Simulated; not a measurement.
Input and output of a self-consistent single point for BeO (P6_3mc, 4 atoms in the cell) (unnamed code).

Computed with PBEsol, PAW files made with PBE (plane waves; the unnamed code).

```yaml
crystal:
  lattice:
    - [2.69428, 0.00000, 0.00000]
    - [-1.34714, 2.33331, 0.00000]
    - [0.00000, 0.00000, 4.37602]
  atoms:
    - { symbol: Be, position: [0.33333, 0.66667, 0.00016] }
    - { symbol: Be, position: [0.66667, 0.33333, 0.50016] }
    - { symbol: O, position: [0.33333, 0.66667, 0.37734] }
    - { symbol: O, position: [0.66667, 0.33333, 0.87734] }
```

Reference input (self-consistent single point, DFT, PBE, plane waves, PAW files): basis.ecutwfc = 420 eV; kpoints.mp_grid.grid = 11 11 6; hamiltonian.xc = pbe; hamiltonian.pseudopotentials = {kind: paw} (the program's default PAW files); scf.occupations.method = fermi_dirac; scf.occupations.width = 0.02 eV. This run's input differs from it in these lines:

Input for the unnamed code:
```diff
@@ -16,3 +16,3 @@
 hamiltonian:
-  xc: pbe
+  xc: pbesol
   pseudopotentials: { paw: { folder: ./paw }, kind: paw }
```

Output (repeated stretches shortened):

```
SCF iter   1: F=—  HF=-1309.414478 eV  |F-HF|=—  |Δ(HF+E_count)|=         —  Δρ=1.16e-1  dr2=3.35e0  ethr=3.10e-3  ⟨swp⟩=6.2  Hψ=4710  notcnv=0
all-band conjugate gradients solve this SCF's bands
preconditioner: auto → none
SCF iter   2: F=—  HF=-1308.625763 eV  |F-HF|=—  |Δ(HF+E_count)|=   7.89e-1  Δρ=6.02e-2  dr2=4.47e-1  ethr=3.10e-3  ⟨swp⟩=2.1  Hψ=2053  notcnv=0
   [... lines left out ...]
SCF iter   6: F=—  HF=-1308.537453 eV  |F-HF|=—  |Δ(HF+E_count)|=   2.18e-4  Δρ=1.24e-5  dr2=2.04e-8  ethr=6.25e-10  ⟨swp⟩=3.0  Hψ=3210  notcnv=0
SCF iter   7: F=-1308.537453 eV  HF=-1308.537453 eV  |F-HF|=1.23e-11  |Δ(HF+E_count)|=   1.75e-9  Δρ=1.26e-6  dr2=1.53e-10  ethr=1.28e-10  ⟨swp⟩=1.9  Hψ=2455  notcnv=0
the search or the solves at the SCF's close seem to have found levels that the self-consistency loop had missed (the run counts 1) …
SCF 1 converged in 7 iterations: F = -1308.537453 eV  dr2 = 1.53e-10
Free energy (F): -1308.537453 eV
Internal energy: -1308.537453 eV  (E = F + TS)
E sigma→0 (E₀):  -1308.537453 eV
Fermi energy:    9.591439 eV
--- Forces (eV/Å), atoms counted from 1 ---
  atom   1  Be     0.00000000    -0.00000000    -0.02365231
  atom   2  Be    -0.00000000     0.00000000    -0.02365231
  atom   3  O     -0.00000000     0.00000000     0.02365772
  atom   4  O      0.00000000    -0.00000000     0.02365772
--- Stress (GPa, compression-positive) ---
       -0.441454       0.000000       0.000000
        0.000000      -0.441454       0.000000
        0.000000       0.000000      -0.333889
  P = ⅓ Tr σ = -0.4056 GPa (-4.056 kbar)
  The stress holds the Pulay correction. Without it, at fixed plane waves, as pw.x and ABINIT print it: P = -0.9637 GPa
```

The run converged in 7 iterations. Against the reference run the pressure goes from 4.18 to -0.41 GPa, the largest force stays at 0.024 eV/Å and the gap on the mesh goes from 7.666 to 7.502 eV.

The starting cell comes from a database of computed structures (which also holds hypothetical and non-ambient phases and stackings), without a prior relaxation at this level. The unnamed code's pressure includes its estimate of the finite-basis (Pulay) stress. Without the estimate this run gives -0.96 GPa.
